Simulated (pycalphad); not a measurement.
Computed with pycalphad from the COST 507 light-alloy database (1999), at 1 atm. The database dates from 1999; later assessments differ in places, in temperatures and in the compounds included. Kinetics are ignored, which matters at the lower temperatures.

Molar enthalpy of Cu-0.34Cr (at.%) in equilibrium (SER reference):

| T (K) | H (kJ/mol) | phases |
|---|---|---|
| 2250 | 70.79 | liquid |
| 2100 | 66.07 | liquid |
| 1950 | 61.36 | liquid |
| 1800 | 56.64 | liquid |
| 1650 | 51.93 | liquid |
| 1500 | 47.22 | liquid |
| 1425 | 44.86 | liquid |
| 1350 | 29.40 | fcc |
| 1275 | 27.17 | fcc |
| 1200 | 24.90 | fcc + bcc |
| 1050 | 20.35 | fcc + bcc |
| 900 | 16.02 | fcc + bcc |
| 750 | 11.84 | fcc + bcc |
| 600 | 7.77 | fcc + bcc |

Cooling from 1425 K to 1350 K, across the freezing range, releases 15.5 kJ/mol, or 243 J/g. The slope is 31 J/(mol K) in the liquid and 30 J/(mol K) just below the solidus, where it includes any heat of precipitation. Liquidus 1356 K, solidus 1354 K. Changes were sought between steps of 75 K, so a narrower field can be missed.
